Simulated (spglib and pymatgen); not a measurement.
Nd₃Cu₄(P₂O)₂: tetragonal, a = 3.9907 Å, b = 3.9907 Å, c = 26.5416 Å, α = 90.00°, β = 90.00°, γ = 90.00°.

Question: Compute d for (102) and (1 -1 3) and their interplanar angle.

Answer: d(102) = 3.822 Å, d(1 -1 3) = 2.688 Å, angle between normals 42.9°; both lie in the zone [2 -1 -1].

Question: Give the spacings of the planes (1 2 -2) and (2 3 -1) and the angle between them.

Answer: d(1 2 -2) = 1.769 Å, d(2 3 -1) = 1.106 Å, angle between normals 8.8°; both lie in the zone [4 -3 -1].

Question: Compute d for (-2 -1 3) and (301) and their interplanar angle.

Answer: d(-2 -1 3) = 1.749 Å, d(301) = 1.329 Å, angle between normals 150.0°; both lie in the zone [-1 11 3].

Structure: Materials Project mp-1209832, relaxed with DFT. Worked out with spglib and pymatgen to 0.01 Å.
